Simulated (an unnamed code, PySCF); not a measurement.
Reaction (SMILES): CCC=O → [CH2]C + [CH]=O (the C-C bond at the site shown breaks; other sites are not compared here)
Geometries: B3LYP-D3(BJ)/def2-TZVP minima from the unnamed code, one conformer each, not searched for the lowest.

Quantity: bond dissociation energy (enthalpy at 298 K, with B3LYP-D3(BJ) rigid-rotor harmonic-oscillator terms from PySCF), in kcal/mol. Cores are frozen in the correlated levels unless marked. UHF or UKS for open shells. No spin-orbit coupling. No relativistic terms. CBS marks a two-point X^-3 extrapolation of the correlation energy; Hartree-Fock from the larger set. [CCSD(T)-MP2]/basis is that difference in the basis named.

From measured enthalpies of formation at 298 K: 83.3 kcal/mol (CCC=O -44.4, CRC Handbook; [CH2]C 28.9, G2/97 table; [CH]=O 10.0, G2/97 table). It holds spin-orbit effects, and any other conformers, which the calculations lack, and core correlation, which the frozen-core levels lack. This is an older compilation, not checked against later work.

```
level                                                                 program  bond dissociation energy (kcal/mol)  error against measurement
-------------------------------------------------------------  --------------  -----------------------------------  -------------------------
HF/6-31G                                                              unnamed                                 62.5                      -20.8
HF/6-31G*                                                             unnamed                                 61.8                      -21.5
BLYP/def2-TZVPD                                                       unnamed                                 73.2                      -10.1
revPBE-D3(BJ)/def2-TZVPD                                      unnamed + dftd3                                 78.2                       -5.1
PBE0/def2-TZVPD                                                       unnamed                                 80.8                       -2.5
BHLYP/def2-TZVPD                                                      unnamed                                 76.7                       -6.6
TPSSh-D4/def2-TZVPD                                             PySCF + dftd4                                 77.3                       -6.0
LC-wPBE/def2-TZVPD                                                    unnamed                                 80.1                       -3.2
B2PLYP-D4/def2-TZVPD                                          unnamed + dftd4                                 80.1                       -3.2
RPA@PBE/cc-pVQZ                                                       unnamed                                 78.7                       -4.6
SCS-MP2/cc-pwCVTZ                                                     unnamed                                 85.1                        1.8
CCSD/cc-pVTZ                                                          unnamed                                 80.7                       -2.6
CCSD(T)/6-31G*                                                        unnamed                                 82.4                       -0.9
CCSD(T)/aug-cc-pVDZ                                                   unnamed                                 80.8                       -2.5
RI-MP2/CBS(aug-cc-pVTZ,aug-cc-pVQZ)+[CCSD(T)-MP2]/aug-cc-pVTZ         unnamed                                 84.1                        0.8
```
